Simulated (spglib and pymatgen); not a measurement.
Y₁₆Mg₃AlNi₄: a form to analyse

```
CELL_PARAMETERS angstrom
      4.84506     2.79730     7.82138
     -4.84506     2.79730     7.82138
      0.00000    -5.59459     7.82138
ATOMIC_POSITIONS crystal
  Y  0.43520 0.06920 0.43520
  Y  0.43520 0.43520 0.06920
  Y  0.06920 0.43520 0.43520
  Y  0.06480 0.43500 0.06480
  Y  0.06480 0.06480 0.43500
  Y  0.43500 0.06480 0.06480
  Y  0.81370 0.18700 0.81370
  Y  0.81370 0.81370 0.18700
  Y  0.18700 0.81370 0.81370
  Y  0.19000 0.80980 0.19000
  Y  0.19000 0.19000 0.80980
  Y  0.80980 0.19000 0.19000
  Y  0.65300 0.65300 0.65300
  Y  0.65065 0.65065 0.04480
  Y  0.04480 0.65065 0.65065
  Y  0.65065 0.04480 0.65065
  Mg 0.41995 0.41995 0.73450
  Mg 0.73450 0.41995 0.41995
  Mg 0.41995 0.73450 0.41995
  Al 0.41830 0.41830 0.41830
  Ni 0.85730 0.85730 0.85730
  Ni 0.85780 0.85780 0.42610
  Ni 0.42610 0.85780 0.85780
  Ni 0.85780 0.42610 0.85780
```

Problem. Write the same structure as an XYZ file.

Solution. 
```xyz
24
Lattice="4.8451 2.7973 7.8214 -4.8451 2.7973 7.8214 0.0000 -5.5946 7.8214" Properties=species:S:1:pos:R:3 pbc="T T T"
Y      1.7733    -1.0238     7.3490
Y      0.0000     2.0476     7.3490
Y     -1.7733    -1.0238     7.3490
Y     -1.7936     1.0356     4.4159
Y      0.0000    -2.0711     4.4159
Y      1.7936     1.0356     4.4159
Y      3.0364    -1.7531    14.1911
Y      0.0000     3.5061    14.1911
Y     -3.0364    -1.7531    14.1911
Y     -3.0030     1.7338     9.3059
Y      0.0000    -3.4675     9.3059
Y      3.0030     1.7338     9.3059
Y      0.0000     0.0000    15.3221
Y      0.0000     3.3895    10.5284
Y     -2.9354    -1.6947    10.5284
Y      2.9354    -1.6947    10.5284
Mg     0.0000    -1.7598    12.3140
Mg     1.5240     0.8799    12.3140
Mg    -1.5240     0.8799    12.3140
Al     0.0000     0.0000     9.8150
Ni     0.0000     0.0000    20.1158
Ni     0.0000     2.4152    16.7510
Ni    -2.0916    -1.2076    16.7510
Ni     2.0916    -1.2076    16.7510
```

The structure is the DFT-relaxed one (GGA, GGA+U or r2SCAN) of Materials Project entry mp-1216272. Worked out with spglib and pymatgen to 0.01 Å.
